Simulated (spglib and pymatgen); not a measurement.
Simulated powder pattern, Co Kα, λ = 1.79026 Å (kinematic, ideal powder, no thermal factors, no anomalous dispersion; the 14 strongest lines at most, above 1 %, up to 2θ = 90°):

| 2θ (°) | I/Imax (%) |
|---|---|
| 16.90 | 71 |
| 24.20 | 26 |
| 34.07 | 33 |
| 34.19 | 41 |
| 34.30 | 86 |
| 42.48 | 33 |
| 48.68 | 58 |
| 48.98 | 85 |
| 48.99 | 100 |
| 49.22 | 47 |
| 49.27 | 52 |
| 49.58 | 59 |
| 55.37 | 45 |
| 72.27 | 40 |

**Question.** Pick the candidate that matches the pattern.
A. DyCu4Ag, F-43m (No. 216), a = b = c = 7.0751 Å, α = β = γ = 90.00°
B. Dy(AlCu)6, Immm (No. 71), a = 4.9755 Å, b = 8.5393 Å, c = 8.6879 Å, α = β = γ = 90.00°
C. DyAlCu, P-62m (No. 189), a = b = 6.9939 Å, c = 3.9883 Å, α = β = 90.00°, γ = 120.00°
D. Dy2AlCo2, Immm (No. 71), a = 4.0099 Å, b = 5.4126 Å, c = 8.3035 Å, α = β = γ = 90.00°

**Answer.** B, Dy(AlCu)6, Immm (No. 71), a = 4.9755 Å, b = 8.5393 Å, c = 8.6879 Å, α = β = γ = 90.00°

Other candidates: Dy2AlCo2, DFT-relaxed, Materials Project mp-13431; DyCu4Ag, DFT-relaxed, Materials Project mp-1072033; DyAlCu, DFT-relaxed, Materials Project mp-1078857.

Structure: Materials Project mp-1225665, relaxed with DFT. (spglib and pymatgen; tolerance 0.01 Å.)
